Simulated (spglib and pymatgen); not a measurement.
Space group P-62m (No. 189); a = 7.069 Å, b = 7.069 Å, c = 4.169 Å, α = 90.00°, β = 90.00°, γ = 120.00°

| atom | site | symmetry | x | y | z |
|---|---|---|---|---|---|
| Er | 3f | m2m | 0.0000 | 0.5837 | 0.0000 |
| Ag | 3g | m2m | 0.7488 | 0.7488 | 0.5000 |
| Ge | 1a | -62m | 0.0000 | 0.0000 | 0.0000 |
| Ge | 2d | -6.. | 0.3333 | 0.6667 | 0.5000 |

Problem. Describe the stacking of atomic layers parallel to (001) and the surface mesh of an ideal cut.

Solution. Surface mesh 7.069 Å × 7.069 Å, angle 120.0°, area 43.28 Å². The stacking repeats (up to a lateral shift) every 4.169 Å. Layers (atoms within 0.1 Å grouped), per mesh:

| layer | height (Å) | atoms | gap to next (Å) |
|---|---|---|---|
| 1 | 0.00 | Ag3 Ge2 | 2.08 |
| 2 | 2.08 | Er3 Ge | 2.08 |

The structure is the DFT-relaxed one (GGA, GGA+U or r2SCAN) of Materials Project entry mp-570026. Analysis: spglib and pymatgen, 0.01 Å.
